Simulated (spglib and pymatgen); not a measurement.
# In$_{2}$Au$_{3}$ in P-3m1

Space group P-3m1 (No. 164); a = b = 4.620 Å, c = 5.746 Å, α = β = 90.00°, γ = 120.00°

```json
[
 {"atom": "In", "site": "2d", "symmetry": "3m.", "x": "0.6667", "y": "0.3333", "z": "0.3217"},
 {"atom": "Au", "site": "2d", "symmetry": "3m.", "x": "0.3333", "y": "0.6667", "z": "0.1935"},
 {"atom": "Au", "site": "1a", "symmetry": "-3m.", "x": "0.0000", "y": "0.0000", "z": "0.0000"}
]
```

In a 2×2×2 supercell of the conventional cell, repeated periodically, the Au atom at (0.0000, 0.0000, 0.0000) of the first cell is replaced by Sc; no atom relaxes.

Problem. Which space group has the crystal after this change?

Solution. Trigonal, point group -3m (order 12, from 12), Pearson symbol hP40. (No energy is implied.) Sites in one of the equivalent settings:

Space group P-3m1 (No. 164); a = b = 9.240 Å, c = 11.492 Å, α = β = 90.00°, γ = 120.00°

```json
[
 {"atom": "In", "site": "6i", "symmetry": ".m.", "x": "0.3333", "y": "0.1667", "z": "0.1608"},
 {"atom": "In", "site": "6i", "symmetry": ".m.", "x": "0.1667", "y": "0.3333", "z": "0.3392"},
 {"atom": "In", "site": "2d", "symmetry": "3m.", "x": "0.3333", "y": "0.6667", "z": "0.1608"},
 {"atom": "In", "site": "2d", "symmetry": "3m.", "x": "0.6667", "y": "0.3333", "z": "0.3392"},
 {"atom": "Au", "site": "6i", "symmetry": ".m.", "x": "0.3333", "y": "0.1667", "z": "0.4033"},
 {"atom": "Au", "site": "6i", "symmetry": ".m.", "x": "0.1667", "y": "0.3333", "z": "0.0967"},
 {"atom": "Au", "site": "2d", "symmetry": "3m.", "x": "0.3333", "y": "0.6667", "z": "0.4033"},
 {"atom": "Au", "site": "2d", "symmetry": "3m.", "x": "0.6667", "y": "0.3333", "z": "0.0967"},
 {"atom": "Sc", "site": "1a", "symmetry": "-3m.", "x": "0.0000", "y": "0.0000", "z": "0.0000"},
 {"atom": "Au", "site": "1b", "symmetry": "-3m.", "x": "0.0000", "y": "0.0000", "z": "0.5000"},
 {"atom": "Au", "site": "3e", "symmetry": ".2/m.", "x": "0.0000", "y": "0.5000", "z": "0.0000"},
 {"atom": "Au", "site": "3f", "symmetry": ".2/m.", "x": "0.5000", "y": "0.5000", "z": "0.5000"}
]
```

Structure: Materials Project mp-1017579, relaxed with DFT. (spglib and pymatgen; tolerance 0.01 Å.)
